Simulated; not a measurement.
Consider interstitial Li in amorphous Si27O24N20 (a melt-quenched model of 71 atoms), charge state +1. The step: Li moves alone to another site; the atom moves 3.13 Å along (0.26, -0.17, 0.10) of the unit cell; the moving atom starts with neighbours N at 2.05, N at 2.37; O at 2.11, O at 2.21; Si at 2.55, Si at 2.64 Å and ends with N at 1.98, N at 2.49; O at 2.00, O at 2.04, O at 2.10 Å. A PBE band (plane-wave PAW, the Γ point alone, 71 host sites, 32 SCF runs with any check of the saddle's order, static, no finite-size correction) gives a forward barrier of 0.19 eV. The saddle point's order was not checked. The charge state is imposed; whether it is stable for some Fermi level was not computed. Sites that were not tried may lie lower.

Single points at the band's start and saddle point can refine it. Rough cost of one point, in units of the band's mean SCF on the same machine:

| Level | Cost of one point |
|---|---|
| PBE, a 2×2×2 k-point mesh shifted by half a step | about 6 |
| r2SCAN at 500 eV, the Γ point alone | about 3 |
| HSE06, Γ point alone | about 10 |

Q: Which of these move the barrier by more than 0.1 eV, and how far does each move it?

A: Not one does. PBE, a 2×2×2 k-point mesh shifted by half a step: 0.00 eV; r2SCAN at 500 eV, the Γ point alone: 0.00 eV; HSE06, Γ point alone: +0.03 eV. Each functional is compared with PBE at the same k-points.

The program is an electronic-structure code.
